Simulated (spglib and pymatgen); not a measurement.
```yaml
crystal:
  lattice:
    - [-1.76892, 1.76892, 4.71733]
    - [1.76892, -1.76892, 4.71733]
    - [1.76892, 1.76892, -4.71733]
  atoms:
    - { symbol: Tb, position: [0.00000, 0.00000, 0.00000] }
    - { symbol: Co, position: [0.75000, 0.25000, 0.50000] }
    - { symbol: Co, position: [0.25000, 0.75000, 0.50000] }
    - { symbol: B, position: [0.65536, 0.65536, 0.00000] }
    - { symbol: B, position: [0.34464, 0.34464, 0.00000] }
```

### Question
Give the reciprocal lattice vectors (with 2π) and the volume of the Brillouin zone.

### Answer
rows in 1/Å:
```
0.0000  1.7760  0.6660
1.7760  0.0000  0.6660
1.7760  1.7760  0.0000
```

Zone volume 4.201 Å⁻³.

### Question
How many irreducible k-points remain of a Γ-centred 14×14×14 mesh, with time reversal?

### Answer
244 of 2744.

### Question
Give a standard band path and its points in this reciprocal basis.

### Answer
Several could match; the one computed here: the path of Hinuma et al. (seekpath, lattice type tI2): Γ–X, X–P, P–N, N–Γ, Γ–M, M–S, S_0–Γ, X–R, G–M.

| point | k1 | k2 | k3 |
|---|---|---|---|
| Γ | 0.0000 | 0.0000 | 0.0000 |
| X | 0.0000 | 0.0000 | 0.5000 |
| P | 0.2500 | 0.2500 | 0.2500 |
| N | 0.0000 | 0.5000 | 0.0000 |
| M | 0.5000 | 0.5000 | -0.5000 |
| S | 0.2852 | 0.7148 | -0.2852 |
| S_0 | -0.2852 | 0.2852 | 0.2852 |
| R | -0.0703 | 0.0703 | 0.5000 |
| G | 0.5000 | 0.5000 | -0.0703 |

The structure is the DFT-relaxed one (GGA, GGA+U or r2SCAN) of Materials Project entry mp-3893. (spglib and pymatgen; tolerance 0.01 Å.)
